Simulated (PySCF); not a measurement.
H8GeO2Si2, SMILES [OH][Ge]([OH])([SiH3])[SiH3], PBE0/def2-SVP optimised geometry.

```
13

O     -0.72    -1.58     1.47
Ge    -0.15    -0.72     0.00
O     -0.72    -1.57    -1.47
Si     2.26    -0.72     0.00
Si    -1.31     1.36     0.00
H     -0.23    -2.38     1.66
H     -0.28    -2.41    -1.63
H      2.74    -2.14    -0.01
H      2.78    -0.05     1.23
H      2.78    -0.03    -1.21
H     -0.93     2.13    -1.22
H     -0.91     2.14     1.21
H     -2.78     1.11     0.01
```

Density from PySCF 2.14.0 with PBE0/def2-TZVP at that geometry.

Minimum of the electron density along straight lines between bonded atoms, close to the bond critical point (lines longer than 1.1 times the sum of covalent radii, or with two minima, are not listed):

```json
[
 {"bond": "O1–Ge2", "length / Å": "1.792", "ρ at the minimum / e bohr⁻³": "0.139", "∇²ρ there / e bohr⁻⁵": "0.61", "position (fraction from the first atom)": "0.53"},
 {"bond": "Ge2–O3", "length / Å": "1.791", "ρ at the minimum / e bohr⁻³": "0.139", "∇²ρ there / e bohr⁻⁵": "0.61", "position (fraction from the first atom)": "0.47"},
 {"bond": "Ge2–Si4", "length / Å": "2.403", "ρ at the minimum / e bohr⁻³": "0.089", "∇²ρ there / e bohr⁻⁵": "?", "position (fraction from the first atom)": "0.53"},
 {"bond": "Ge2–Si5", "length / Å": "2.381", "ρ at the minimum / e bohr⁻³": "0.092", "∇²ρ there / e bohr⁻⁵": "?", "position (fraction from the first atom)": "0.59"},
 {"bond": "O1–H6", "length / Å": "0.963", "ρ at the minimum / e bohr⁻³": "0.357", "∇²ρ there / e bohr⁻⁵": "-2.38", "position (fraction from the first atom)": "0.80"},
 {"bond": "O3–H7", "length / Å": "0.963", "ρ at the minimum / e bohr⁻³": "0.356", "∇²ρ there / e bohr⁻⁵": "-2.39", "position (fraction from the first atom)": "0.80"},
 {"bond": "Si4–H8", "length / Å": "1.499", "ρ at the minimum / e bohr⁻³": "0.116", "∇²ρ there / e bohr⁻⁵": "0.15", "position (fraction from the first atom)": "0.49"},
 {"bond": "Si4–H9", "length / Å": "1.495", "ρ at the minimum / e bohr⁻³": "0.118", "∇²ρ there / e bohr⁻⁵": "0.15", "position (fraction from the first atom)": "0.49"},
 {"bond": "Si4–H10", "length / Å": "1.494", "ρ at the minimum / e bohr⁻³": "0.118", "∇²ρ there / e bohr⁻⁵": "0.15", "position (fraction from the first atom)": "0.49"},
 {"bond": "Si5–H11", "length / Å": "1.494", "ρ at the minimum / e bohr⁻³": "0.118", "∇²ρ there / e bohr⁻⁵": "0.15", "position (fraction from the first atom)": "0.49"},
 {"bond": "Si5–H12", "length / Å": "1.494", "ρ at the minimum / e bohr⁻³": "0.118", "∇²ρ there / e bohr⁻⁵": "0.15", "position (fraction from the first atom)": "0.49"},
 {"bond": "Si5–H13", "length / Å": "1.492", "ρ at the minimum / e bohr⁻³": "0.119", "∇²ρ there / e bohr⁻⁵": "0.15", "position (fraction from the first atom)": "0.49"}
]
```

Question: What belongs in the gaps?

Answer: 
- Ge2–Si4, ∇²ρ there / e bohr⁻⁵: -0.14
- Ge2–Si5, ∇²ρ there / e bohr⁻⁵: -0.17
